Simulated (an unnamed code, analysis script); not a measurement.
Computed results, one entry a study.

**Magnetovolume effects in FeNi (Tetrataenite)**

The structure is tetragonal, space group P4/mmm (No. 123). The conventional cell has a = 2.533 Å, b = 2.533 Å, c = 3.582 Å, α = 90.00°, β = 90.00°, γ = 90.00°. Fe has 8 Ni at 2.53 Å and 4 Fe at 2.53 Å nearest. Nearest to Ni lie 8 Fe at 2.53 Å and 4 Ni at 2.53 Å. Farther neighbours are not listed.

```yaml
method: PBE, PAW set soft_1; collinear runs of a cell scaled along its periodic directions, from three starts (and 3 further levels or steps)
program: the unnamed code and analysis script 1
settings_of_one_run: cutoff 420 eV, 16×16×12 k-mesh, Fermi-Dirac occupations, smearing width 0.05 eV, starting moments 2.8 1 μB
notes: The program’s warnings: stress SCF threshold loose. Both magnetic starts, which share one pattern of signs, end on one state at every size; other orders were not tried. Without spin the lowest energy lies at 0.94, under the magnetic state’s 1: moments expand the cell. The cell’s shape and the atoms were not relaxed.
lowest_run: factor 1, initial moments
largest_moment_initial_start: 2.26 μB at 0.82 to 2.95 μB at 1.2
gain_by_magnetism: 131.5 to 506.2 meV/atom
```

From a factor of 0.82 to 1.2 the largest moment goes from 2.3 to 2.95 μB. The moment grows with the cell, as narrower bands favour.

Measured cost of this study's runs, whether or not they are used above (unnamed code, FeNi, 2 atoms, cutoff 420 eV), on shared hosts:

| run | level | k-mesh | hardware | runs | wall time |
| --- | --- | --- | --- | --- | --- |
| SCF | PBE, spin-polarised | 13×13×9 | 2 threads of Arm Neoverse V2 | 1 | 5.7 s |
| SCF, from a saved state | PBE, spin-polarised | 15×15×11 | 2 threads of Arm Neoverse V2 | 1 | 5.4 s |
| SCF | PBE, spin-polarised | 16×16×12 | 1 thread of Arm Neoverse V2 | 18 | 19 to 38 s each |
| SCF | PBE | 16×16×12 | 1 thread of Arm Neoverse V2 | 9 | 5.7 to 8.5 s each |

Each time is that of one step. Some steps read the files of earlier runs, which need not all be listed here.

[Logs and program files are shortened in this print: banners, set-up blocks, solver, clock and traceback lines can be left out without a mark of their own.]

[Logs are printed without paths, hosts, clocks, repeated set-up lines and the standing remarks that a program may print on its own settings, such as how far it seeks lower states.]

[Hosts, paths, dates, database ids (printed as entryN), source tags and the programs' standing remarks are cut or masked in the printed files.]
